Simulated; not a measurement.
Process, species as SMILES: [GeH3][c]1c[c-]co1 → [GeH3][c]1cc[c-]o1
Structures are relaxed separately at B3LYP-D3(BJ)/def2-TZVP. Frequencies are from the program. Unstable Hartree-Fock reference: [GeH3][c]1c[c-]co1.

Quantity: isomerisation energy (0 K, with B3LYP-D3(BJ) harmonic zero-point energies), in eV. Valence correlation only, unless marked. No spin-orbit coupling. The frozen core is the preceding noble-gas configuration, with the filled d and f shells of earlier blocks. No relativistic terms. Anions need diffuse functions: aug- sets have them; def2-D sets add few. Basis-set limits of correlation are two-point, X^-3; Hartree-Fock from the larger set.

```json
[
 {"level": "PBE-D4/def2-TZVPD", "program": "unnamed code + dftd4", "isomerisation energy (eV)": "-0.20"},
 {"level": "revPBE-D3(BJ)/def2-TZVPD", "program": "unnamed code + dftd3", "isomerisation energy (eV)": "-0.21"},
 {"level": "HSE06/def2-TZVPD", "program": "unnamed code", "isomerisation energy (eV)": "(withheld)"},
 {"level": "wB97X-V/def2-TZVPD", "program": "unnamed code", "isomerisation energy (eV)": "(withheld)"},
 {"level": "CCSD(T)/CBS(aug-cc-pVTZ,aug-cc-pVQZ)", "program": "unnamed code", "isomerisation energy (eV)": "-0.21"}
]
```

Q: Fill in the missing entries.

A: 
- HSE06/def2-TZVPD, isomerisation energy (eV): -0.22
- wB97X-V/def2-TZVPD, isomerisation energy (eV): -0.24
